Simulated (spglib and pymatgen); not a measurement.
```cif
data_F48Hg16Ni16S8
_chemical_formula_sum 'Ni16 Hg16 S8 F48'
_space_group_name_H-M_alt 'Fd-3m :1'
_space_group_IT_number 227
_space_group_name_Hall 'F 4d 2 3 -1d'
_cell_length_a 10.87067
_cell_length_b 10.87067
_cell_length_c 10.87067
_cell_angle_alpha 90.000
_cell_angle_beta 90.000
_cell_angle_gamma 90.000
loop_
_atom_site_label
_atom_site_type_symbol
_atom_site_symmetry_multiplicity
_atom_site_Wyckoff_symbol
_atom_site_fract_x
_atom_site_fract_y
_atom_site_fract_z
_atom_site_occupancy
Ni1 Ni 16 c 0.12500 0.12500 0.12500 1
Hg1 Hg 16 d 0.62500 0.62500 0.62500 1
S1 S 8 b 0.50000 0.50000 0.50000 1
F1 F 48 f 0.00000 0.00000 0.19411 1
```

**Question.** Describe the stacking of atomic layers parallel to (001) and the surface mesh of an ideal cut.

**Answer.** Surface mesh 7.687 Å × 7.687 Å, angle 90.0°, area 59.09 Å². The stacking repeats (up to a lateral shift) every 5.435 Å. Layers (atoms within 0.1 Å grouped), per mesh:

| layer | height (Å) | atoms | gap to next (Å) |
|---|---|---|---|
| 1 | 0.00 | F | 0.61 |
| 2 | 0.61 | F4 S | 0.61 |
| 3 | 1.22 | F | 0.75 |
| 4 | 1.97 | Hg2 Ni2 | 0.75 |
| 5 | 2.72 | F | 0.61 |
| 6 | 3.33 | F4 S | 0.61 |
| 7 | 3.93 | F | 0.75 |
| 8 | 4.68 | Hg2 Ni2 | 0.75 |

Coordinates from mp-18626 of the Materials Project (computed, not measured). (spglib and pymatgen; tolerance 0.01 Å.)
